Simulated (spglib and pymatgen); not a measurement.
**Dy5(SiB4)2: a form to analyse**

A powder of Dy$_{5}$(SiB$_{4}$)$_{2}$ is tetragonal.

Simulated powder pattern, Cu Kα1, λ = 1.54056 Å (kinematic, ideal powder, no thermal factors, no anomalous dispersion; the 18 strongest lines at most, above 1 %, up to 2θ = 90°):

```
2θ (°)  I/Imax (%)
------  ----------
20.55           15
21.94           21
27.02           21
27.60           67
28.11           22
33.18           16
33.22           86
35.12           22
35.53          100
39.42           35
44.75           17
52.18           28
52.45           16
53.38           13
57.26           31
58.80           25
61.14           13
71.13           14
```

Question: Index the lines and give the lattice centring and cell parameters.

Answer: Centring P, a = 7.2218 Å, b = 7.2218 Å, c = 8.0945 Å, α = 90.00°, β = 90.00°, γ = 90.00°. Lines: 20.55° (111), 21.94° (002), 27.02° (201), 27.60° (210), 28.11° (112), 33.18° (003), 33.22° (202), 35.12° (220), 35.53° (212), 39.42° (310), 44.75° (004), 52.18° (410), 52.45° (313), 53.38° (214), 57.26° (412), 58.80° (332), 61.14° (314), 71.13° (414). The structure behind the pattern has space group P4/mbm (No. 127); the lines alone need not fix it.

Structure: Materials Project mp-1212823, relaxed with DFT. By spglib and pymatgen, symprec 0.01 Å.
